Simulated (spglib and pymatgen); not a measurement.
Space group I4/mmm (No. 139); a = b = 4.3091 Å, c = 19.9457 Å, α = β = γ = 90.00°

```tsv
atom	site	symmetry	x	y	z
Cs	4e	4mm	0.0000	0.0000	0.3307
Br	4e	4mm	0.0000	0.0000	0.0599
F	4e	4mm	0.0000	0.0000	0.1840
```

In the conventional cell, repeated periodically, the Cs atom at (0.0000, 0.0000, 0.3307) of the first cell is removed; no atom relaxes.

Task: What space group results, and how do the sites split?

Result: Tetragonal, point group 4mm (order 8, from 16), Pearson symbol tP11. (No energy is implied.) Sites in one of the equivalent settings:

Space group P4mm (No. 99); a = b = 4.309 Å, c = 19.946 Å, α = β = γ = 90.00°

| atom | site | symmetry | x | y | z |
|---|---|---|---|---|---|
| Cs | 1b | 4mm | 0.5000 | 0.5000 | 0.1693 |
| Br | 1a | 4mm | 0.0000 | 0.0000 | 0.0599 |
| Br | 1b | 4mm | 0.5000 | 0.5000 | 0.4401 |
| F | 1b | 4mm | 0.5000 | 0.5000 | 0.3160 |
| F | 1a | 4mm | 0.0000 | 0.0000 | 0.1840 |
| Cs | 1a | 4mm | 0.0000 | 0.0000 | 0.6693 |
| Cs | 1b | 4mm | 0.5000 | 0.5000 | 0.8307 |
| Br | 1b | 4mm | 0.5000 | 0.5000 | 0.5599 |
| Br | 1a | 4mm | 0.0000 | 0.0000 | 0.9401 |
| F | 1a | 4mm | 0.0000 | 0.0000 | 0.8160 |
| F | 1b | 4mm | 0.5000 | 0.5000 | 0.6840 |

Coordinates from mp-22935 of the Materials Project (computed, not measured). Analysis: spglib and pymatgen, 0.01 Å.
